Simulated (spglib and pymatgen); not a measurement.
ReNCl4: tetragonal, a = 8.8020 Å, b = 8.8020 Å, c = 4.1056 Å, α = 90.00°, β = 90.00°, γ = 90.00°.

Q: Compute d for (3 -1 -1) and (-1 0 3) and their interplanar angle.

A: d(3 -1 -1) = 2.304 Å, d(-1 0 3) = 1.352 Å, angle between normals 132.5°; both lie in the zone [-3 -8 -1].

Q: Give the spacings of the planes (-1 2 -1) and (301) and the angle between them.

A: d(-1 2 -1) = 2.841 Å, d(301) = 2.387 Å, angle between normals 131.7°; both lie in the zone [1 -1 -3].

Q: Give the spacings of the planes (2 -1 3) and (-2 2 3) and the angle between them.

A: d(2 -1 3) = 1.293 Å, d(-2 2 3) = 1.253 Å, angle between normals 42.3°; both lie in the zone [-9 -12 2].

Coordinates from mp-568100 of the Materials Project (computed, not measured). Analysis: spglib and pymatgen, 0.01 Å.
